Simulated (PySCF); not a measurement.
Gas-phase reaction: 2 HSiNH₂ + Si₂H₆ + 6 NH₂ → 4 SiH₂(NH₂)₂

Computed with PySCF and rigid-rotor harmonic-oscillator thermochemistry at 1 bar. † marks an energy on the PBE0/def2-TZVP geometry and frequencies; other levels use their own. CCSD(T) freezes the core. Open shells (unrestricted): NH₂ (multiplicity 2); the rest are closed-shell singlets. No R ln 2 is added for the mirror-image form of SiH₂(NH₂)₂. HSiNH₂, SiH₂(NH₂)₂: computed as isolated molecules; such fragments, hydroxides, amides, oligomers or adducts are transient or little studied in the gas. CCSD(T) isn't extrapolated to the basis-set limit; its ΔH°(298 K) is -1810.5 kJ in def2-SVP and -1944.4 kJ in def2-TZVPP. The harmonic model lacks anharmonicity and excited electronic states, which grow with temperature; levels with a mode under 35 cm⁻¹ are left out. Internal rotation in HSiNH₂, Si₂H₆, SiH₂(NH₂)₂ is treated as a harmonic vibration of one conformer, which makes the entropy rough.

| level | ΔE electronic, kJ | ΔH°(298 K), kJ | ΔS°(298 K), J/K | ΔG°(1200 K), kJ |
|---|---|---|---|---|
| CCSD(T)/def2-SVP† | -1903 | -1811 | -774 | -899 |
| HF/def2-TZVP† | -1607 | -1515 | -774 | -603 |
| M06-2X/def2-TZVP† | -2154 | -2062 | -774 | -1150 |
| PBE/def2-SVP | -2010 | -1918 | -781 | -999 |
| PBE/def2-TZVP† | -2030 | -1937 | -774 | -1025 |
| LDA/def2-TZVP† | -2429 | -2337 | -774 | -1425 |
| ωB97X-V/def2-TZVP† | -2100 | -2008 | -774 | -1096 |
ΔH° is lowest at LDA/def2-TZVP† and highest at HF/def2-TZVP†. No reference value is set beside these.
